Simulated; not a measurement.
# RbTeH: complex band structure, part 2 of 2

Wanted: the relaxed cell of RbTeH, its band edges and its decay constants. It is built by putting Te for O, Rb for Cs in the CsHO structure of space group Cmc2_1, with the volume rescaled by atomic radii. The parent structure comes from the Materials Project.

PBE DFT, plane waves, PAW files (the session's first sound run).

So far, gap on path (eV): step 3 (the bulk crystal and its band edges) 2.30.

The structure was built from a prototype and need not be the compound's stable phase.

## (7) A check of the settings

This step: PBE DFT, plane waves, PAW files; complex bands by layer matching along the plane's normal; changed: magnetization = {"spin_polarized": true}.

This run repeats an earlier one, its twin (the complex run, plane (001)), with two settings changed (starting moments or atoms, magnetization.spin_polarized; files written aside). It is meant to test how the run responds and whether spin polarisation matters. Where the input is shown as a difference, that is against the step before, not the twin.

File input.yaml:

```yaml
crystal:
  lattice:
    - [7.856743553, 0.0, 0.0]
    - [1.71602016, 4.901013719, 0.0]
    - [0.0, 0.0, 5.542409823]
  atoms:
    - { symbol: Rb, position: [0.7543963542, 0.1228018229, 0.7575529529], spin: 2.0 }
    - { symbol: Rb, position: [0.2456036458, 0.8771981771, 0.2575529529], spin: 1.0 }
    - { symbol: H, position: [0.0538088916, 0.4730955542, 0.5907161876], spin: 1.0 }
    - { symbol: H, position: [0.9461911084, 0.5269044458, 0.0907161876], spin: 1.0 }
    - { symbol: Te, position: [0.2438791788, 0.3780604106, 0.7614458595], spin: 3.0 }
    - { symbol: Te, position: [0.7561208212, 0.6219395894, 0.2614458595], spin: 2.0 }
kpoints:
  mp_grid: { grid: [6, 6, 4] }
scf:
  occupations: { method: fixed }
hamiltonian:
  xc: pbe
output:
  eigenvalues: true
  transmission:
    leads: [[0, 0]]
    kpoints: [[0.0, 0.0], [-0.5, 0.0], [0.5, 0.0]]
    e_range: [-1.0, 3.3]
    de: 0.09
magnetization:
  spin_polarized: true
```

On the command line:

```sh
$ dft run input.yaml --threads 2 --pin off --max-ram 4096MiB --backend cpu --events-out ev --progress --plain --runs-dir out
```

Elapsed: 0.05 s, on 2 threads of Arm Neoverse V2, shared host; peak memory 0.076 GiB.

The run ended with an error.

The program's message: “Error: inconsistent input (scf.occupations.method, magnetization): a σ = 0 step fill (method: fixed, or a smearing width below the step floor) with no hard lock on the total moment puts the same N_el/ …”

## (8) A repeat with changed settings: output.transmission.temperature = 150.0

This step: PBE DFT, plane waves, PAW files; complex bands by layer matching along the plane's normal; changed: output.transmission.temperature = 150.0.

This run repeats an earlier one, its twin (the complex run, plane (001)), with one setting changed (output.transmission.temperature; files written aside). It is meant to test how the leads' temperature enters. Where the input is shown as a difference, that is against the step before, not the twin.

File input.yaml:

```yaml
crystal:
  lattice:
    - [7.856743553, 0.0, 0.0]
    - [1.71602016, 4.901013719, 0.0]
    - [0.0, 0.0, 5.542409823]
  atoms:
    - { symbol: Rb, position: [0.7543963542, 0.1228018229, 0.7575529529] }
    - { symbol: Rb, position: [0.2456036458, 0.8771981771, 0.2575529529] }
    - { symbol: H, position: [0.0538088916, 0.4730955542, 0.5907161876] }
    - { symbol: H, position: [0.9461911084, 0.5269044458, 0.0907161876] }
    - { symbol: Te, position: [0.2438791788, 0.3780604106, 0.7614458595] }
    - { symbol: Te, position: [0.7561208212, 0.6219395894, 0.2614458595] }
kpoints:
  mp_grid: { grid: [6, 6, 4] }
scf:
  occupations: { method: fixed }
hamiltonian:
  xc: pbe
output:
  eigenvalues: true
  transmission:
    leads: [[0, 0]]
    kpoints: [[0.0, 0.0], [-0.5, 0.0], [0.5, 0.0]]
    e_range: [-1.0, 3.3]
    de: 0.09
    temperature: 150.0
```

Elapsed: 2.3 min, on 2 threads; peak memory 1.2 GiB; 3.8 min of CPU time.

This step gave:

```yaml
decay_constant_at_the_filling_level_zone_centre: 0.2220 Å⁻¹
decay_constant_at_the_filling_level_slowest_listed_point: 0.222 Å⁻¹
```

K parallel (0, 0); values up to 1.5 1/Å, a degenerate pair printed once or twice; energies at which all values exceed this have no row. The Im kz of the slowest decaying states by energy, zero at the highest filled level on the SCF mesh:

```tsv
energy (eV)	decay 1 (Å⁻¹)	decay 2 (Å⁻¹)	decay 3 (Å⁻¹)	decay 4 (Å⁻¹)
-1.00	0.0672	0.472	0.524	0.856
-0.82	0.458	0.466	0.843	0.863
-0.64	0.364	0.457	0.829	0.847
-0.46	0.180	0.445	0.815	0.831
-0.28	0.0353	0.0801	0.151	0.428
-0.19	0.101	0.215	0.256	0.417
-0.01	0.157	0.265	0.321	0.372
0.17	0.187	0.354	0.364	0.439
0.35	0.207	0.375	0.406	0.479
0.53	0.218	0.381	0.442	0.508
0.71	0.225	0.384	0.467	0.528
0.89	0.227	0.383	0.486	0.544
1.07	0.224	0.379	0.500	0.555
1.16	0.222	0.377	0.505	0.560
1.34	0.214	0.369	0.514	0.567
1.52	0.202	0.359	0.519	0.572
1.70	0.185	0.346	0.523	0.575
1.88	0.161	0.330	0.525	0.568
2.06	0.126	0.310	0.525	0.541
2.24	0.0650	0.286	0.512	0.523
2.42	0.256	0.482	0.520	0.537
2.51	0.238	0.466	0.518	0.525
2.69	0.193	0.433	0.502	0.513
2.87	0.123	0.396	0.476	0.506
3.05	0.0629	0.355	0.449	0.499
3.23	0.0842	0.308	0.420	0.490
```

K parallel (-0.5, 0); values up to 1.5 1/Å, a degenerate pair printed once or twice; energies at which all values exceed this have no row. Table of Im kz of the slowest decaying states by energy, zero at the highest filled level on the SCF mesh:

```tsv
energy (eV)	decay 1 (Å⁻¹)	decay 2 (Å⁻¹)	decay 3 (Å⁻¹)	decay 4 (Å⁻¹)
-1.00	0.290	0.334	0.526	0.812
-0.82	0.173	0.265	0.461	0.797
-0.55	0.238	0.294	0.772	0.857
-0.37	0.118	0.140	0.327	0.756
-0.19	0.209	0.372	0.385	0.738
-0.01	0.254	0.401	0.465	0.721
0.08	0.168	0.269	0.411	0.491
0.26	0.279	0.292	0.428	0.529
0.44	0.308	0.338	0.438	0.555
0.71	0.323	0.392	0.446	0.582
0.89	0.328	0.416	0.447	0.595
1.16	0.332	0.440	0.440	0.586
1.34	0.332	0.431	0.451	0.562
1.52	0.329	0.418	0.458	0.536
1.79	0.323	0.390	0.464	0.493
1.97	0.316	0.364	0.462	0.465
2.15	0.308	0.333	0.427	0.465
2.42	0.271	0.294	0.367	0.460
2.60	0.214	0.284	0.317	0.456
2.78	0.123	0.264	0.450	0.469
3.05	0.124	0.232	0.428	0.438
3.23	0.211	0.398	0.428	0.589
```

K parallel (0.5, 0); values up to 1.5 1/Å, a degenerate pair printed once or twice; energies at which all values exceed this have no row. Im kz of the slowest decaying states against energy, zero at the highest filled level on the SCF mesh:

```tsv
energy (eV)	decay 1 (Å⁻¹)	decay 2 (Å⁻¹)	decay 3 (Å⁻¹)	decay 4 (Å⁻¹)
-1.00	0.290	0.334	0.526	0.812
-0.82	0.173	0.265	0.461	0.797
-0.55	0.238	0.294	0.772	0.857
-0.37	0.118	0.140	0.327	0.756
-0.19	0.209	0.372	0.385	0.738
-0.01	0.254	0.401	0.465	0.721
0.08	0.168	0.269	0.411	0.491
0.26	0.279	0.292	0.428	0.529
0.44	0.308	0.338	0.438	0.555
0.71	0.323	0.392	0.446	0.582
0.89	0.328	0.416	0.447	0.595
1.16	0.332	0.440	0.440	0.586
1.34	0.332	0.431	0.451	0.562
1.52	0.329	0.418	0.458	0.536
1.79	0.323	0.390	0.464	0.493
1.97	0.316	0.364	0.462	0.465
2.15	0.308	0.333	0.427	0.465
2.42	0.271	0.294	0.367	0.460
2.60	0.214	0.284	0.317	0.456
2.78	0.123	0.264	0.450	0.469
3.05	0.124	0.232	0.428	0.438
3.23	0.211	0.398	0.428	0.589
```

The temperature enters the conductance and not T(E) itself. No conductance was computed here for it to change.

## (9) What came out

```yaml
band_gap: 2.30 eV
least_decay_constant_at_mid_gap_normal_to_001: 0.222 Å⁻¹
least_decay_constant_at_mid_gap_normal_to_010: 0.241 Å⁻¹
least_decay_constant_on_a_mesh_normal_to_001: 0.222 Å⁻¹
```

What this shows: With PBE, the slowest decay at the wavevectors tried is κ = 0.222 Å⁻¹, normal to (001). Through such a film the transmission near mid-gap falls as exp(−2κd), a factor of ten every 5.2 Å. The directions tried decay at nearly the same rate. A free electron under a barrier of half the gap would need a mass of 0.16 mₑ to decay at this rate. The compound is made up by substitution; its stability against other phases and against distortions of the cell's symmetry was not tested. A semilocal functional narrows gaps, while spin-orbit coupling, left out here, narrows them in compounds of heavy elements, so the error in κ can go either way.

[Logs are printed without paths, hosts, clocks, repeated set-up lines and the standing remarks that a program may print on its own settings, such as how far it seeks lower states.]

[Hosts, paths, dates, database ids (printed as entryN), source tags and the programs' standing remarks are cut or masked in the printed files.]

[New means built here by substitution; the compound itself may be known and measured.]
